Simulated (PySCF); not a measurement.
Sb(F)(TeH)2 (FH2SbTe2), SMILES [TeH][Sb]([F])[TeH]. Atoms are numbered in the order given.

```xyz
6

Sb     0.0357    -0.5920     1.0695
F      0.2504    -2.4168     0.3857
Te     1.9396     0.6787    -0.5382
H      3.1702    -0.1297     0.2590
Te    -2.0197     0.3173    -0.5959
H     -3.0803     0.2814     0.6988
```

Coordinates come from a B3LYP-D3(BJ)/def2-SVP optimisation. The def2 effective core potentials stand for the cores of Sb, Te; spin–orbit coupling is left out.

The numbers are results of PySCF with HF/def2-TZVP, not measurements.

ESP charges are fitted to the potential on shells at 1.4 to 2.0 van der Waals radii. Atomic charges (e):

| atom | ESP fit | Löwdin | Mulliken |
|---|---|---|---|
| Sb1 | 0.33 | 0.37 | 0.79 |
| F2 | -0.32 | -0.39 | -0.57 |
| Te3 | -0.13 | 0.03 | -0.16 |
| H4 | 0.11 | -0.02 | 0.05 |
| Te5 | -0.06 | 0.04 | -0.16 |
| H6 | 0.07 | -0.02 | 0.05 |
